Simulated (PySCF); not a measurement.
Gas-phase reaction: 2 H3SiNH2 + SiCl ⇌ SiH2ClNH2 + SiH3 + HSiNH2

Energies from PySCF, thermal terms from the rigid-rotor harmonic-oscillator model, ideal gas at 1 bar. † marks an energy on the PBE0/def2-TZVP geometry and frequencies; other levels use their own. MP2 and CCSD(T) freeze the core. Open shells (unrestricted): SiCl (multiplicity 2, electronic degeneracy 4), SiH3 (multiplicity 2); the rest are closed-shell singlets. Spin-orbit splitting is ignored; it lowers the true energy and changes the entropy of SiCl. H3SiNH2, SiH2ClNH2, HSiNH2: computed as isolated molecules; such fragments, hydroxides, amides, oligomers or adducts are transient or little studied in the gas. MP2 isn't extrapolated to the basis-set limit; its ΔH°(298 K) is 0.2 kJ in def2-SVP and 9.0 kJ in def2-TZVPP. CCSD(T) isn't extrapolated to the basis-set limit; its ΔH°(298 K) is 2.8 kJ in def2-SVP and 10.9 kJ in def2-TZVPP. The harmonic model lacks anharmonicity and excited electronic states, which grow with temperature; levels with a mode under 35 cm⁻¹ are left out. Internal rotation in H3SiNH2, SiH2ClNH2, HSiNH2 is treated as a harmonic vibration of one conformer, which makes the entropy rough.

ΔH° and ΔS° at 298 K: BLYP/def2-TZVP† 12 kJ, -11 J/K; CCSD(T)/def2-SVP† 3 kJ, -11 J/K; HF/def2-TZVP† 21 kJ, -11 J/K; MP2/def2-TZVPP† 9 kJ, -11 J/K; PBE/def2-SVP -3 kJ, -7 J/K; PBE/def2-TZVP† 5 kJ, -11 J/K.

Task: With the heat capacities included, give log10 K (1 bar) at 500, 1400, 1600, 1800, 2500 K from BLYP/def2-TZVP†, CCSD(T)/def2-SVP†, HF/def2-TZVP†, MP2/def2-TZVPP†, PBE/def2-SVP, PBE/def2-TZVP†.

Result: 
```csv
T (K),BLYP/def2-TZVP†,CCSD(T)/def2-SVP†,HF/def2-TZVP†,MP2/def2-TZVPP†,PBE/def2-SVP,PBE/def2-TZVP†
500,-1.9,-0.9,-2.8,-1.5,0.0,-1.1
1400,-1.1,-0.7,-1.4,-0.9,-0.3,-0.8
1600,-1.0,-0.7,-1.3,-0.9,-0.3,-0.8
1800,-1.0,-0.7,-1.2,-0.9,-0.3,-0.8
2500,-0.9,-0.7,-1.1,-0.8,-0.4,-0.8
```
